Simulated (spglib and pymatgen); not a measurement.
# CsTcO₄ in Pnma

Space group Pnma (No. 62); a = 5.664 Å, b = 5.975 Å, c = 14.255 Å, α = β = γ = 90.00°

```tsv
atom	site	symmetry	x	y	z
Cs	4c	.m.	0.0272	0.2500	0.1273
Tc	4c	.m.	0.0460	0.7500	0.3810
O	8d	1	0.0127	0.0161	0.6840
O	4c	.m.	0.1617	0.2500	0.9124
O	4c	.m.	0.1263	0.2500	0.5207
```

### Question
How many optical modes are there at Γ, of which symmetry, and which show in IR and Raman spectra?

### Answer
Point group mmm, 24 atoms in the primitive cell, 72 modes. Γ = 11Ag + 7B1g + 11B2g + 7B3g + 7Au + 11B1u + 7B2u + 11B3u. Acoustic: B1u + B2u + B3u. IR active: 10B1u + 6B2u + 10B3u. Raman active: 11Ag + 7B1g + 11B2g + 7B3g. Silent: 7Au. (Labels as in phonopy's character tables, standard setting.)

The structure is the DFT-relaxed one (GGA, GGA+U or r2SCAN) of Materials Project entry mp-27250. By spglib and pymatgen, symprec 0.01 Å.
